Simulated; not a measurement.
A user runs the unnamed code on MgPd2 (Pnma, 12 atoms in the cell) and asks whether the run is sound. The aim is a self-consistent single point with DFT, PBEsol, plane waves, default PAW files made with PBE.

The input file:

Input for a build of the unnamed code from before 0.2:
```yaml
# MgPd2
crystal:
  lattice:
    - [5.486330, 0.000000, 0.000000]
    - [0.000000, 4.135860, 0.000000]
    - [0.000000, 0.000000, 8.097780]
  atoms:
    - { symbol: Mg, position: [0.165130, 0.750000, 0.402380] }
    - { symbol: Mg, position: [0.834870, 0.250000, 0.597620] }
    - { symbol: Mg, position: [0.334870, 0.250000, 0.902380] }
    - { symbol: Mg, position: [0.665130, 0.750000, 0.097620] }
    - { symbol: Pd, position: [0.155470, 0.750000, 0.073240] }
    - { symbol: Pd, position: [0.844530, 0.250000, 0.926760] }
    - { symbol: Pd, position: [0.344530, 0.250000, 0.573240] }
    - { symbol: Pd, position: [0.655470, 0.750000, 0.426760] }
    - { symbol: Pd, position: [0.070690, 0.750000, 0.736390] }
    - { symbol: Pd, position: [0.929310, 0.250000, 0.263610] }
    - { symbol: Pd, position: [0.429310, 0.250000, 0.236390] }
    - { symbol: Pd, position: [0.570690, 0.750000, 0.763610] }
basis:
  ecutwfc: 420.0
kpoints:
  mp_grid: { grid: [5, 6, 3] }
hamiltonian:
  xc: pbesol
  pseudopotentials: { kind: paw }
scf:
  occupations: { method: fermi_dirac, width: 1.0 }
output:
  forces: true
  eigenvalues: true
  stress: true
```

Log, with long lists cut:

```
WARN dft: RAYON_NUM_THREADS=1 ignored (pool sized by the plan → 1); use --threads N
scf.n_bands auto-derived: 149 (N_el = 184.0; filled up to band 92; 111 by the electrons, moments and atoms)
Pseudopotentials: kind: paw
Pseudopotential: Mg, paw, valence charge 10
Pseudopotential: Pd, paw, valence charge 18
Crystal: 12 atoms, lattice volume = 183.744 Å³
Basis set: ecut = 420 eV, 3617 PW (Γ), exchange–correlation on 80×60×120 points (8 copies of the dense FFT grid, shifted against one another)
Bands: 149, of which v1, the nominal top of the filled ones, is band 92 counted from 1 (91 counted from 0)
Symmetry: 8 space group operations
Space group: Pnma (ITA 62), of the structure as read, at distance tolerance 5.7e-5 Å
k-points: 24 of 90
PAW frozen core: Mg, regenerated for the run's functional, and the local potential with it
PAW frozen core: Pd, regenerated for the run's functional, and the local potential with it
Initial density: superposition of atomic densities (neutral atoms: chi_scale 0, normalization atom), corrected by the library's trained network
Initial wavefunctions: pseudopotential atomic-orbital guess
Eigensolver: davidson
Functional: x = pbesol(κ = 0.804, μ = 0.12345679012345678), c = pbesol(β = 0.046)
SCF iter   1: F=—  HF=-62919.373102 eV  |F-HF|=—  |Δ(HF+E_count)|=         —  Δρ=3.03e-2  dr2=2.28e0  ethr=1.77e-3  ⟨swp⟩=7.5  Hψ=15337  notcnv=0
all-band conjugate gradients solve this SCF's bands
preconditioner: auto → Kerker (q_TF=auto, 2.729 Å⁻¹)
SCF iter   2: F=—  HF=-62919.012790 eV  |F-HF|=—  |Δ(HF+E_count)|=   3.60e-1  Δρ=1.48e-2  dr2=6.35e-1  ethr=1.24e-3  ⟨swp⟩=1.0  Hψ=4128  notcnv=0
   [... lines left out ...]
SCF iter   6: F=—  HF=-62918.859108 eV  |F-HF|=—  |Δ(HF+E_count)|=   3.25e-5  Δρ=5.98e-5  dr2=4.31e-6  ethr=6.20e-8  ⟨swp⟩=2.0  Hψ=4898  notcnv=0
SCF iter   7: F=—  HF=-62918.859146 eV  |F-HF|=—  |Δ(HF+E_count)|=   3.77e-5  Δρ=1.67e-5  dr2=4.40e-7  ethr=2.34e-9  ⟨swp⟩=2.0  Hψ=5155  notcnv=0
SCF iter   8: F=-62918.859146 eV  HF=-62918.859146 eV  |F-HF|=1.11e-8  |Δ(HF+E_count)|=   4.38e-8  Δρ=4.26e-6  dr2=3.10e-8  ethr=5.43e-11  ⟨swp⟩=7.1  Hψ=13434  notcnv=0
SCF 1 converged in 8 iterations: F = -62918.859146 eV  dr2 = 3.10e-8
Free energy (F): -62918.859146 eV
Internal energy: -62896.610065 eV  (E = F + TS)
E sigma→0 (E₀):  -62907.734605 eV
Entropy (-TS):   -22.249081 eV (-1854.090 meV/atom)
Fermi energy:    16.087944 eV
--- Forces (eV/Å), atoms counted from 1 ---
  atom   1  Mg    -0.03189313    -0.00000000     0.07423823
  atom   2  Mg     0.03189313     0.00000000    -0.07423823
  atom   3  Mg     0.03189313     0.00000000     0.07423823
  atom   4  Mg    -0.03189313     0.00000000    -0.07423823
  atom   5  Pd    -0.04955075    -0.00000000     0.00990670
  atom   6  Pd     0.04955075    -0.00000000    -0.00990670
  atom   7  Pd     0.04955075     0.00000000     0.00990670
   [... lines left out ...]
  atom  12  Pd     0.13559298     0.00000000    -0.17437568
--- Stress (GPa, compression-positive) ---
        6.817433       0.000000       0.000000
        0.000000       7.354021       0.000000
        0.000000       0.000000       8.503652
  P = ⅓ Tr σ = 7.5584 GPa (75.584 kbar)
  The stress holds the Pulay correction. Without it, at fixed plane waves, as pw.x and ABINIT print it: P = 7.5220 GPa
```

**Question.** Can these results be used? Check the input.

**Answer.** The run is not sound. The fault is a smearing width that is far too large. A width of many tenths of an electronvolt moves electrons far across the Fermi level or the gap, and the free energy and its derivatives carry a large smearing term. To fix it, use a width small against the gap or band features. The run converged in 8 iterations without an error; against the sound input the free energy goes down by 882 meV/atom, the pressure goes from -2.19 to 7.56 GPa and the largest force goes from 0.107 to 0.221 eV/Å.

An input that runs soundly differs in these lines (not the only fix; some lines may just follow from the change or write a value another way):
```diff
-  occupations: { method: fermi_dirac, width: 1.0 }
+  occupations: { method: fermi_dirac, width: 0.1 }
```

With that input, the run converged in 7 iterations: free energy E − TS (on the zero of these files) -62908.2733 eV; Fermi level (on the code's own zero) 15.32 eV; pressure -2.19 GPa; largest force (vector length) 0.107 eV/Å (DFT, PBEsol, plane waves, default PAW files made with PBE).

On the sound input: the starting cell comes from a database of computed structures (which also holds hypothetical and non-ambient phases and stackings), without a prior relaxation at this level. Spin polarisation is off. The unnamed code's pressure includes its estimate of the finite-basis (Pulay) stress.
